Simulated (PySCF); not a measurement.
Gas-phase reaction: MoO₃ + 2 HO₂ ⇌ MoO₂(OH)₂ + O₃

Computed with PySCF (xtb for GFN2) and rigid-rotor harmonic-oscillator thermochemistry at 1 bar. S°(298 K) at PBE0/def2-TZVP differs from the NASA 1993 table for MoO₃ (+7 J/mol/K); whether the harmonic model or the table's entry is off was not settled. † marks an energy on the PBE0/def2-TZVP geometry and frequencies; other levels use their own. MP2 and CCSD(T) freeze the core. Open shells (unrestricted): HO₂ (multiplicity 2); the rest are closed-shell singlets. GFN2 has no spin-polarisation term. Mo: scalar-relativistic def2 core potential, no spin-orbit coupling. No R ln 2 is added for the mirror-image form of MoO₂(OH)₂. MP2 isn't extrapolated to the basis-set limit; its ΔH°(298 K) is -431.9 kJ in def2-SVP and -454.3 kJ in def2-TZVPP. CCSD(T) isn't extrapolated to the basis-set limit; its ΔH°(298 K) is -372.6 kJ in def2-SVP and -388.5 kJ in def2-TZVPP. The harmonic model lacks anharmonicity and excited electronic states, which grow with temperature; levels with a mode under 35 cm⁻¹ are left out. Strong static correlation: MoO₃, O₃. Warning, large T1 diagnostic: MoO₂(OH)₂, MoO₃, O₃ (CCSD(T)/def2-SVP†, CCSD(T)/def2-TZVPP†). Warning, point group unlike the PBE0 one: MoO₂(OH)₂ (GFN2-xTB).

| level | ΔE electronic, kJ | ΔH°(298 K), kJ | ΔS°(298 K), J/K | ΔG°(1400 K), kJ |
|---|---|---|---|---|
| CCSD(T)/def2-SVP† | -377 | -373 | -173 | -148 |
| CCSD(T)/def2-TZVPP† | -393 | -388 | -173 | -164 |
| GFN2-xTB | -600 | -595 | -170 | -377 |
| M06-2X/def2-TZVP† | -365 | -361 | -173 | -137 |
| MP2/def2-SVP† | -437 | -432 | -173 | -208 |
| PBE/def2-SVP | -410 | -405 | -169 | -187 |
| PBE/def2-TZVP† | -397 | -392 | -173 | -168 |
| PBE0/def2-QZVP† | -364 | -359 | -173 | -135 |
| LDA/def2-TZVP† | -483 | -479 | -173 | -254 |
| ωB97M-V/def2-TZVP† | -374 | -369 | -173 | -145 |
| ωB97X-V/def2-TZVP† | -367 | -362 | -173 | -138 |
ΔH° is lowest at GFN2-xTB and highest at PBE0/def2-QZVP†. No reference value is set beside these.
